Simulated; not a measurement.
Potential energy surface of Mg3 (cation, charge +1), lowest doublet found (which spin is the ground state isn't settled by this scan): linear chain of 3 equally spaced Mg atoms, symmetric stretch. Scanned: Mg-Mg spacing.

Level of theory: full CI/cc-pVTZ, frozen core.

Scanned values (Å): 2.42, 2.67, 2.88, 3.10, 3.32, 3.56, 3.88, 4.25, 4.65, 5.27, 5.89, 6.82, 7.75, 8.99, 10.54.

### Question
Locate the minima and the barriers on this grid.

### Answer
Lower than their neighbours: 3.10 Å (0.0 kJ/mol). Higher than their neighbours: 2.42 Å (147.9 kJ/mol, end of the scan), 10.54 Å (196.4 kJ/mol, end of the scan). The whole profile spans 196.4 kJ/mol.

The scan ran from 2.17 to 10.54; beyond the range shown the relaxed coordinates jump or full CI changes its symmetry label.
